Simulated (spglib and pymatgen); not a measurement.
```
CELL_PARAMETERS angstrom
      5.06206    -2.01738     0.00000
      5.06206     2.01738     0.00000
     -1.26427     0.00000     6.46423
ATOMIC_POSITIONS crystal
  Dy 0.38024 0.38024 0.67764
  Dy 0.61976 0.61976 0.32236
  Al 0.69450 0.69450 0.86802
  Al 0.30550 0.30550 0.13198
  Al 0.00000 0.00000 0.00000
  Si 0.90776 0.90776 0.35897
  Si 0.09224 0.09224 0.64103
```

Problem. Give it as an XYZ file.

Solution. 
```xyz
7
Lattice="5.0621 -2.0174 0.0000 5.0621 2.0174 0.0000 -1.2643 0.0000 6.4642" Properties=species:S:1:pos:R:3 pbc="T T T"
Dy     2.9929     0.0000     4.3804
Dy     5.8670     0.0000     2.0838
Al     5.9338     0.0000     5.6111
Al     2.9261     0.0000     0.8531
Al     0.0000     0.0000     0.0000
Si     8.7364     0.0000     2.3205
Si     0.1234     0.0000     4.1438
```

Coordinates from mp-3513 of the Materials Project (computed, not measured). By spglib and pymatgen, symprec 0.01 Å.
